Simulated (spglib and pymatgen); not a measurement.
```xyz
22
Lattice="6.3334 0.0000 0.0000 0.0000 7.3978 0.0000 -3.8651 0.0000 9.2776" Properties=species:S:1:pos:R:3 pbc="T T T"
Tl     2.7448     4.8338     3.8830
Tl    -0.2765     2.5640     5.3945
Tl     1.6560     1.1349     0.7558
Tl     0.8122     6.2629     8.5218
Pt    -1.9326     0.0000     4.6388
Pt     0.0000     3.6989     0.0000
C      1.5052     4.8714     0.6097
C      0.9631     2.5264     8.6679
C      2.8956     1.1725     4.0291
C     -0.4274     6.2253     5.2485
C     -2.6617     7.3841     6.4978
C      5.1299     0.0137     2.7797
C      3.1974     3.6852     7.4185
C     -0.7291     3.7126     1.8590
N     -3.0666     0.0473     7.5950
N      5.5348     7.3504     1.6826
N      3.6023     3.7462     6.3214
N     -1.1340     3.6515     2.9562
N      2.3198     5.6344     0.9876
N      0.1485     1.7634     8.2900
N      2.0811     1.9355     3.6512
N      0.3872     5.4623     5.6264
```

Question: What is the symmetry of this crystal? Give space group, standard cell and sites.

Answer: Monoclinic, point group 2/m, Pearson symbol mP22; the primitive cell holds 22 atoms. Sites, in one of the equivalent choices of origin:

Space group P2₁/c (No. 14); a = 6.3334 Å, b = 7.3978 Å, c = 10.0505 Å, α = γ = 90.00°, β = 112.62°

| atom | site | symmetry | x | y | z |
|---|---|---|---|---|---|
| Tl | 4e | 1 | 0.3112 | 0.1534 | 0.0815 |
| Pt | 2c | -1 | 0.0000 | 0.0000 | 0.5000 |
| C | 4e | 1 | 0.2778 | 0.6585 | 0.0657 |
| C | 4e | 1 | 0.0072 | 0.5018 | 0.2004 |
| N | 4e | 1 | 0.0154 | 0.4936 | 0.3186 |
| N | 4e | 1 | 0.5688 | 0.2616 | 0.3936 |

Coordinates from mp-621092 of the Materials Project (computed, not measured). Worked out with spglib and pymatgen to 0.01 Å.
